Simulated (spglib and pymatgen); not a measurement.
A powder of TaNbAl₆ is tetragonal.

Simulated powder pattern, Cu Kα, λ = 1.54184 Å (kinematic, ideal powder, no thermal factors, no anomalous dispersion; the 18 strongest lines at most, above 1 %, up to 2θ = 90°):

| 2θ (°) | I/Imax (%) |
|---|---|
| 10.36 | 20 |
| 20.81 | 32 |
| 25.47 | 79 |
| 33.04 | 21 |
| 39.38 | 100 |
| 39.44 | 26 |
| 42.36 | 20 |
| 47.43 | 29 |
| 52.32 | 12 |
| 54.60 | 20 |
| 54.75 | 10 |
| 59.25 | 8.0 |
| 63.33 | 13 |
| 65.45 | 22 |
| 69.33 | 9.4 |
| 75.47 | 15 |
| 82.76 | 23 |
| 84.72 | 11 |

Task: Index the lines and give the lattice centring and cell parameters.

Result: Centring P, a = b = 3.834 Å, c = 8.536 Å, α = β = γ = 90.00°. Lines: 10.36° (001), 20.81° (002), 25.47° (101), 33.04° (110), 39.38° (112), 39.44° (103), 42.36° (004), 47.43° (200), 52.32° (202), 54.60° (211), 54.75° (114), 59.25° (105), 63.33° (213), 65.45° (204), 69.33° (220), 75.47° (116), 82.76° (312), 84.72° (224). The structure behind the pattern has space group P4/mmm (No. 123); the lines alone need not fix it.

The structure is the DFT-relaxed one (GGA, GGA+U or r2SCAN) of Materials Project entry mp-1217893. (spglib and pymatgen; tolerance 0.01 Å.)
